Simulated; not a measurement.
Method: B3LYP-D3(BJ)/def2-TZVPD run with an electronic-structure code. No frequencies were computed at this level.

Input for the program:
```yaml
crystal:
  periodic: [false, false, false]
  atoms:
    - { symbol: C, position_ang: [-1.21252, -0.120877, 0.059328] }
    - { symbol: C, position_ang: [-0.044837, 0.511037, 0.055546] }
    - { symbol: C, position_ang: [1.225992, -0.201421, -0.094007] }
    - { symbol: O, position_ang: [2.3117, 0.317535, -0.103909] }
    - { symbol: H, position_ang: [-2.148093, 0.401081, 0.168575] }
    - { symbol: H, position_ang: [-1.269921, -1.192761, -0.048483] }
    - { symbol: H, position_ang: [0.024423, 1.584724, 0.162738] }
    - { symbol: H, position_ang: [1.113257, -1.299318, -0.199788] }
basis:
  gaussian: { orbitals: def2-tzvpd }
hamiltonian:
  xc: b3lyp
  dispersion: d3bj
relax:
  max_steps: 150
```

Output:

```
Functional definition: B3LYP
910 factors; their error is unknown
mean field evaluation 1: about -5217.4774 eV, gradient 5.8e1 eV
mean field evaluation 2: about -5211.2734 eV, gradient 8.1e1 eV
mean field evaluation 4: about -5224.4595 eV, gradient 4.1e0 eV
mean field evaluation 8: about -5224.4965 eV, gradient 1.8e-1 eV
mean field evaluation 16: about -5224.4815 eV, gradient 1.3e-4 eV
mean field -5224.48152712 eV, -191.9961548409 hartree, gradient 1.8e-5 eV, S^2 0.000000; 0 other end points of the search recorded, 0 dependent functions left out
reference -5224.48179206 eV, -191.9961645772 hartree; 15, 15 occupied and 172, 172 virtual orbitals, 910 factors
relax step   1: F+E_penalty+E_count = -5224.70116265 eV  Δ(F+E_penalty+E_count) = +0.000e0 eV  max|allowed force component| = 3.949e-1 eV/Å  Δτ_max = 0.0000 Å  (32 SCF iters, accepted)
these checks for a lower state are left out or cut short: starts, cluster_reference, orbital_swaps, neighbouring_geometries, increment
910 factors; their error is unknown
mean field -5224.48681685 eV, -191.9963492348 hartree, gradient 1.5e-5 eV, S^2 0.000000; 0 other end points of the search recorded, 0 dependent functions left out
reference -5224.48708201 eV, -191.9963589794 hartree; 15, 15 occupied and 172, 172 virtual orbitals, 910 factors
relax step   2: F+E_penalty+E_count = -5224.70635165 eV  Δ(F+E_penalty+E_count) = -5.189e-3 eV  max|allowed force component| = 1.310e-1 eV/Å  Δτ_max = 0.0097 Å  (36 SCF iters, accepted)
these checks for a lower state are left out or cut short: starts, cluster_reference, orbital_swaps, neighbouring_geometries, increment
910 factors; their error is unknown
mean field evaluation 32: about -5224.4849 eV, gradient 1.6e-5 eV
mean field -5224.48493217 eV, -191.9962799743 hartree, gradient 1.6e-5 eV, S^2 0.000000; 0 other end points of the search recorded, 0 dependent functions left out
reference -5224.48519744 eV, -191.9962897226 hartree; 15, 15 occupied and 172, 172 virtual orbitals, 910 factors
relax step   3: F+E_penalty+E_count = -5224.70444457 eV  Δ(F+E_penalty+E_count) = +1.907e-3 eV  max|allowed force component| = 2.921e-1 eV/Å  Δτ_max = 0.0161 Å  (37 SCF iters, rejected (line search))
these checks for a lower state are left out or cut short: starts, cluster_reference, orbital_swaps, neighbouring_geometries, increment
910 factors; their error is unknown
mean field -5224.48746306 eV, -191.9963729828 hartree, gradient 1.5e-5 eV, S^2 0.000000; 0 other end points of the search recorded, 0 dependent functions left out
reference -5224.48772826 eV, -191.9963827287 hartree; 15, 15 occupied and 172, 172 virtual orbitals, 910 factors
relax step   4: F+E_penalty+E_count = -5224.70703018 eV  Δ(F+E_penalty+E_count) = -6.785e-4 eV  max|allowed force component| = 2.531e-2 eV/Å  Δτ_max = 0.0081 Å  (36 SCF iters, accepted)
these checks for a lower state are left out or cut short: starts, cluster_reference, orbital_swaps, neighbouring_geometries, increment
910 factors; their error is unknown
mean field -5224.48752249 eV, -191.9963751667 hartree, gradient 1.5e-5 eV, S^2 0.000000; 0 other end points of the search recorded, 0 dependent functions left out
reference -5224.48778770 eV, -191.9963849131 hartree; 15, 15 occupied and 172, 172 virtual orbitals, 910 factors
relax step   5: F+E_penalty+E_count = -5224.70709744 eV  Δ(F+E_penalty+E_count) = -6.726e-5 eV  max|allowed force component| = 7.153e-3 eV/Å  Δτ_max = 0.0041 Å  (37 SCF iters, accepted)
910 factors; their error is unknown
mean field evaluation 64: about -5224.4875 eV, gradient 7.9e-2 eV
mean field -5224.48752249 eV, -191.9963751667 hartree, gradient 1.5e-5 eV, S^2 0.000000; 1 other end points of the search recorded, 0 dependent functions left out
reference -5224.48778770 eV, -191.9963849131 hartree; 15, 15 occupied and 172, 172 virtual orbitals, 910 factors
Total energy: -5224.70736265 eV, -192.0044541436 hartree
Atom 0 at    -1.212101    -0.119340     0.059820 Å, force    -0.000956     0.001600    -0.002821 eV/Å
Atom 1 at    -0.045982     0.523006     0.056698 Å, force    -0.004115     0.002336    -0.000942 eV/Å
Atom 2 at     1.220032    -0.208199    -0.093834 Å, force     0.007153    -0.001296     0.001237 eV/Å
Atom 3 at     2.310619     0.312152    -0.102905 Å, force    -0.002395    -0.001371    -0.001157 eV/Å
Atom 4 at    -2.155728     0.398615     0.168676 Å, force     0.000356    -0.003303     0.001351 eV/Å
Atom 5 at    -1.253341    -1.197812    -0.048886 Å, force     0.000969     0.001387     0.000401 eV/Å
Atom 6 at     0.024551     1.599467     0.163192 Å, force     0.001562    -0.001166     0.000877 eV/Å
Atom 7 at     1.111951    -1.307888    -0.202761 Å, force    -0.002573     0.001812     0.001054 eV/Å
Dipole moment:    -0.688499    -0.166550     0.022744 e Å
```

Cost: around 23 core-seconds (rough).
